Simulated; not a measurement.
Output of an unnamed-code run (abridged):

```
WARN the atoms were moved onto the symmetric positions of the space group found under crystal.symmetry.tolerance 1.0e-5 (fractional …
WARN dft: RAYON_NUM_THREADS=1 ignored (pool sized by the plan → 1); use --threads N
Pseudopotentials: kind: paw
Pseudopotential: Hf, paw, valence charge 26
Crystal: 2 atoms, lattice volume = 45.175 Å³
Basis set: ecut = 420 eV, 881 PW (Γ), exchange–correlation on 48×48×72 points (8 copies of the dense FFT grid, shifted against one another)
Bands: 32, of which v1, the nominal top of the filled ones, is band 26 counted from 1 (25 counted from 0)
Symmetry: 12 space group operations
Space group: P-3m1 (ITA 164), of the structure as read, at distance tolerance 3.6e-5 Å
k-points: 112 of 1008
Initial density: superposition of atomic densities (chi_scale 0.1, normalization cell)
Initial wavefunctions: pseudopotential atomic-orbital guess
Eigensolver: davidson
Functional: x = pbe(κ = 0.804, μ = 0.2195149727645171), c = pbe(β = 0.06672455060314922)
SCF iter   1: F=—  HF=-31444.662713 eV  |F-HF|=—  |Δ(HF+E_count)|=         —  Δρ=3.56e-2  dr2=7.15e-1  ethr=3.10e-3  ⟨swp⟩=5.5  Hψ=12547  notcnv=0
all-band conjugate gradients solve this SCF's bands
preconditioner: auto → Kerker (q_TF=auto, 2.793 Å⁻¹)
SCF iter   2: F=—  HF=-31444.529695 eV  |F-HF|=—  |Δ(HF+E_count)|=   1.33e-1  Δρ=2.29e-2  dr2=2.94e-1  ethr=1.38e-3  ⟨swp⟩=3.0  Hψ=7041  notcnv=0
SCF iter   3: F=—  HF=-31444.481824 eV  |F-HF|=—  |Δ(HF+E_count)|=   4.79e-2  Δρ=8.76e-3  dr2=4.21e-2  ethr=5.66e-4  ⟨swp⟩=2.0  Hψ=6343  notcnv=0
SCF iter   4: F=—  HF=-31444.435021 eV  |F-HF|=—  |Δ(HF+E_count)|=   4.68e-2  Δρ=3.32e-3  dr2=2.51e-3  ethr=8.10e-5  ⟨swp⟩=2.1  Hψ=7212  notcnv=0
SCF iter   5: F=—  HF=-31444.436262 eV  |F-HF|=—  |Δ(HF+E_count)|=   1.24e-3  Δρ=8.79e-4  dr2=3.80e-4  ethr=4.82e-6  ⟨swp⟩=2.2  Hψ=6521  notcnv=0
SCF iter   6: F=—  HF=-31444.436498 eV  |F-HF|=—  |Δ(HF+E_count)|=   2.36e-4  Δρ=1.74e-4  dr2=1.17e-5  ethr=7.31e-7  ⟨swp⟩=2.1  Hψ=6531  notcnv=0
SCF iter   7: F=—  HF=-31444.436509 eV  |F-HF|=—  |Δ(HF+E_count)|=   1.13e-5  Δρ=4.44e-5  dr2=9.34e-7  ethr=2.26e-8  ⟨swp⟩=2.7  Hψ=6856  notcnv=0
SCF iter   8: F=-31444.436509 eV  HF=-31444.436509 eV  |F-HF|=1.55e-8  |Δ(HF+E_count)|=   2.75e-7  Δρ=9.41e-6  dr2=4.53e-8  ethr=1.92e-10  ⟨swp⟩=10.1  Hψ=22186  notcnv=0
SCF 1 converged in 8 iterations: F = -31444.436509 eV  dr2 = 4.53e-8
SCF converged after 8 iterations
Free energy (F): -31444.436509 eV
Harris-Foulkes:  -31444.436509 eV  (|F-HF|=1.55e-8)
Internal energy: -31444.380839 eV  (E = F + TS)
E sigma→0 (E₀):  -31444.408674 eV
Entropy (-TS):   -0.055670 eV (-27.835 meV/atom)
Fermi energy:    17.954566 eV
--- Per-component energies (eV) ---
  E_band       = -29.394117
  E_kinetic    = 817.248692
  E_local      = -12683.730647  (includes V_loc(G=0)·N_el)
  E_nonlocal   = 115.744893
  E_hartree    = 6173.194754
  E_xc         = -533.024057
  E_vxc        = -509.417499  (∫ρ·V_xc dr)
  E_paw        = -15392.691989  (= ΣΔE_a)
  E_vpaw       = -115.619817  (= ΣTr[D̂ρ^β])
  E_aug_tail   = 0.000160  (compensation charges beyond the density's cutoff)
  E_ewald      = -9941.122646
  E_smearing   = -0.055670  (= −TS)
  E_closure    = 0.000000  (closes the sum)
  Σ components = -31444.436509   (vs F -31444.436509, Δ=0.00e0)
--- Forces (eV/Å), atoms counted from 1 ---
  atom   1  Hf    -0.00000000     0.00000000    -0.17369558
  atom   2  Hf     0.00000000     0.00000000     0.17369558
  max |Σ_I F_I| component: 0.00e0 eV/Å
--- Stress (GPa, compression-positive) ---
       -0.146576      -0.000000       0.000000
        0.000000      -0.146576       0.000000
        0.000000      -0.000000       0.032215
  P = ⅓ Tr σ = -0.0870 GPa (-0.870 kbar)
  The stress holds the Pulay correction. Without it, at fixed plane waves, as pw.x and ABINIT print it: P = -0.1381 GPa
--- Band table (eV; the first three rows and the last of 112) ---
  k-point 0: bands = ["-44.0002", "-43.9312", "-13.0925", "-12.3760", "-12.3760", "-12.2502", "-12.2502", "-12.2473", "6.0631", "6.0942", "6.0957", "6.0957", "6.0967", "6.0967", "6.1013", "6.1090", "6.1090", "6.1169", "6.1352", "6.1352", "6.1736", [...]
  k-point 1: bands = ["-43.9969", "-43.9346", "-13.0537", "-12.3700", "-12.3700", "-12.2916", "-12.2563", "-12.2563", "6.0636", "6.0862", "6.0862", "6.0953", "6.0984", "6.1012", "6.1012", "6.1112", "6.1112", "6.1177", "6.1384", "6.1384", "6.1737", [...]
  k-point 2: bands = ["-43.9877", "-43.9438", "-12.9442", "-12.4134", "-12.3533", "-12.3533", "-12.2732", "-12.2732", "6.0659", "6.0802", "6.0802", "6.0882", "6.0920", "6.0920", "6.1025", "6.1176", "6.1235", "6.1235", "6.1420", "6.1420", "6.1742", [...]
  k-point 111: bands = ["-43.9270", "-43.9270", "-12.8916", "-12.8916", "-12.7294", "-12.6576", "-12.3869", "-12.3869", "6.0878", "6.0955", "6.0955", "6.0988", "6.1050", "6.1050", "6.1085", "6.1144", "6.1144", "6.1180", "6.1180", "6.1182", "6.1561", [...]
```

The structure:

```
CELL_PARAMETERS angstrom
      1.60298    -2.77643     0.00000
      1.60298     2.77643     0.00000
      0.00000     0.00000     5.07525
ATOMIC_POSITIONS crystal
  Hf 0.33333 0.66667 0.25985
  Hf 0.66667 0.33333 0.75000
```

Question: Reconstruct the input of this run.

Answer: Other spellings and defaults could give the same log, and not every line can be read from it. The input that was run (DFT, PBE, plane waves, PAW files):

Input for the unnamed code:
```yaml
crystal:
  lattice:
    - [1.60297500, -2.77643400, 0.00000000]
    - [1.60297500, 2.77643400, 0.00000000]
    - [0.00000000, 0.00000000, 5.07525000]
  atoms:
    - { symbol: Hf, position: [0.33333300, 0.66666700, 0.25985200] }
    - { symbol: Hf, position: [0.66666700, 0.33333300, 0.75000000] }
basis:
  ecutwfc: 420.0
kpoints:
  mp_grid:
    grid: [12, 12, 7]
hamiltonian:
  xc: pbe
  pseudopotentials:
    paw: { folder: ./paw }
    kind: paw
scf:
  occupations:
    method: fermi_dirac
    width: 0.1
output:
  forces: true
  eigenvalues: true
  stress: true
```

The starting cell has typed, rounded lattice constants, without a prior relaxation at this level. Its lattice was rescaled by up to half a per cent. One atom was moved a little off its site on purpose. Spin-orbit coupling is off. The unnamed code's pressure includes its estimate of the finite-basis (Pulay) stress.

The unnamed code is a program for electronic structure.
